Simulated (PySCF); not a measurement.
Gas-phase reaction: SiCl3OH + Si2H5 + 5 O → 3 SiHCl + 3 HO2

Method: PySCF energies (xtb for GFN2) plus ideal-gas RRHO corrections (1 bar). † marks an energy on the PBE0/def2-TZVP geometry and frequencies; other levels use their own. MP2 and CCSD(T) freeze the core. Open shells (unrestricted): Si2H5 (multiplicity 2), O (multiplicity 3, electronic degeneracy 9), HO2 (multiplicity 2); the rest are closed-shell singlets. GFN2 has no spin-polarisation term. Spin-orbit splitting is ignored; it lowers the true energy and changes the entropy of O. SiCl3OH, Si2H5, SiHCl: computed as isolated molecules; such fragments, hydroxides, amides, oligomers or adducts are transient or little studied in the gas. MP2 isn't extrapolated to the basis-set limit; its ΔH°(298 K) is -262.4 kJ in def2-SVP and -346.8 kJ in def2-TZVPP. CCSD(T) isn't extrapolated to the basis-set limit; its ΔH°(298 K) is -287.9 kJ in def2-SVP and -350.9 kJ in def2-TZVPP. The harmonic model lacks anharmonicity and excited electronic states, which grow with temperature; levels with a mode under 35 cm⁻¹ are left out. Internal rotation in SiCl3OH, Si2H5 is treated as a harmonic vibration of one conformer, which makes the entropy rough.

```json
[
 {"level": "BLYP/def2-TZVP†", "ΔE electronic, kJ": "-683", "ΔH°(298 K), kJ": "-669", "ΔS°(298 K), J/K": "-13", "ΔG°(800 K), kJ": "-643"},
 {"level": "CCSD(T)/def2-TZVPP†", "ΔE electronic, kJ": "-364", "ΔH°(298 K), kJ": "-351", "ΔS°(298 K), J/K": "-13", "ΔG°(800 K), kJ": "-324"},
 {"level": "GFN2-xTB", "ΔE electronic, kJ": "-2118", "ΔH°(298 K), kJ": "-2108", "ΔS°(298 K), J/K": "-23", "ΔG°(800 K), kJ": "-2073"},
 {"level": "MP2/def2-SVP†", "ΔE electronic, kJ": "-276", "ΔH°(298 K), kJ": "-262", "ΔS°(298 K), J/K": "-13", "ΔG°(800 K), kJ": "-236"},
 {"level": "PBE/def2-TZVP†", "ΔE electronic, kJ": "-701", "ΔH°(298 K), kJ": "-688", "ΔS°(298 K), J/K": "-13", "ΔG°(800 K), kJ": "-661"},
 {"level": "PBE0/def2-TZVP", "ΔE electronic, kJ": "-455", "ΔH°(298 K), kJ": "-442", "ΔS°(298 K), J/K": "-13", "ΔG°(800 K), kJ": "-415"}
]
```
ΔH° is lowest at GFN2-xTB and highest at MP2/def2-SVP†. No reference value is set beside these.
